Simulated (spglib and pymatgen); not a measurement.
Consider the following.

```cif
data_Co2MnO6
_chemical_formula_sum 'Mn1 Co2 O6'
_space_group_name_H-M_alt 'P 1'
_space_group_IT_number 1
_cell_length_a 6.44797
_cell_length_b 6.44797
_cell_length_c 5.77149
_cell_angle_alpha 103.696
_cell_angle_beta 103.696
_cell_angle_gamma 25.811
loop_
_space_group_symop_operation_xyz
  'x, y, z'
loop_
_atom_site_label
_atom_site_type_symbol
_atom_site_fract_x
_atom_site_fract_y
_atom_site_fract_z
_atom_site_occupancy
Mn1 Mn 0.50000 0.50000 0.00000 1
Co1 Co 0.83195 0.83195 0.66421 1
Co2 Co 0.16805 0.16805 0.33579 1
O1 O 0.34194 0.34194 0.88330 1
O2 O 0.65806 0.65806 0.11670 1
O3 O 0.01326 0.01326 0.22727 1
O4 O 0.98674 0.98674 0.77273 1
O5 O 0.67825 0.67825 0.55433 1
O6 O 0.32175 0.32175 0.44567 1
```

Question: Find the space group, the conventional cell and the occupied Wyckoff positions.

Answer: Monoclinic, point group 2/m, Pearson symbol mS18; the primitive cell holds 9 atoms. Sites, in one of the equivalent choices of origin:

Space group C2/m (No. 12); a = 12.570 Å, b = 2.880 Å, c = 5.771 Å, α = 90.00°, β = 104.06°, γ = 90.00°

| atom | site | symmetry | x | y | z |
|---|---|---|---|---|---|
| Mn | 2b | 2/m | 0.0000 | 0.5000 | 0.0000 |
| Co | 4i | m | 0.1681 | 0.0000 | 0.3358 |
| O | 4i | m | 0.1581 | 0.5000 | 0.1167 |
| O | 4i | m | 0.0133 | 0.0000 | 0.2273 |
| O | 4i | m | 0.3217 | 0.0000 | 0.4457 |

Coordinates from mp-763057 of the Materials Project (computed, not measured). (spglib and pymatgen; tolerance 0.01 Å.)
